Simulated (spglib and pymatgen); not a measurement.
This cell was written in a non-standard basis with a shifted origin.

```
RbLa(WO4)2
1.0
    5.28128     5.49712     0.00000
   -4.48815     0.00000     6.32598
   15.05071     0.00000    -6.32598
La O Rb W
2 16 2 4
Direct
  0.01459   0.00785   0.14704
  0.81979   0.60525   0.74444
  0.67019   0.39565   0.48394
  0.89419   0.16725   0.66234
  0.16419   0.21745   0.40754
  0.67019   0.96445   0.15454
  0.16379   0.48325   0.35614
  0.41719   0.94405   0.43054
  0.41719   0.66905   0.46094
  0.16419   0.64865   0.73694
  0.41719   0.79375   0.02734
  0.67059   0.22985   0.10274
  0.16379   0.38325   0.78874
  0.94019   0.64425   0.13934
  0.67059   0.12985   0.53534
  0.89419   0.96885   0.75214
  0.41719   0.81935   0.86414
  0.94019   0.44585   0.22914
  0.41719   0.08705   0.75974
  0.41719   0.52605   0.13174
  0.41719   0.17375   0.24464
  0.41719   0.43935   0.64684
  0.09499   0.96765   0.60684
  0.73939   0.64545   0.28464
```

What is the symmetry of this crystal? Give space group, standard cell and sites.

Monoclinic, point group 2/m, Pearson symbol mS48; the primitive cell holds 24 atoms. Sites, in one of the equivalent choices of origin:

Space group C2/m (No. 12); a = 10.5626 Å, b = 10.9942 Å, c = 7.7564 Å, α = 90.00°, β = 125.35°, γ = 90.00°

```json
[
 {"atom": "Rb", "site": "4i", "symmetry": "m", "x": "0.3140", "y": "0.0000", "z": "0.4665"},
 {"atom": "La", "site": "4g", "symmetry": "2", "x": "0.0000", "y": "0.2987", "z": "0.0000"},
 {"atom": "W", "site": "4i", "symmetry": "m", "x": "0.2989", "y": "0.5000", "z": "0.0683"},
 {"atom": "W", "site": "4h", "symmetry": "2", "x": "0.5000", "y": "0.3389", "z": "0.5000"},
 {"atom": "O", "site": "4i", "symmetry": "m", "x": "0.0152", "y": "0.0000", "z": "0.3473"},
 {"atom": "O", "site": "8j", "symmetry": "1", "x": "0.1647", "y": "0.1265", "z": "0.0509"},
 {"atom": "O", "site": "4i", "symmetry": "m", "x": "0.4184", "y": "0.0000", "z": "0.0944"},
 {"atom": "O", "site": "8j", "symmetry": "1", "x": "0.2837", "y": "0.3733", "z": "0.2663"},
 {"atom": "O", "site": "8j", "symmetry": "1", "x": "0.0449", "y": "0.2615", "z": "0.3559"}
]
```

Coordinates from mp-18605 of the Materials Project (computed, not measured). By spglib and pymatgen, symprec 0.01 Å.
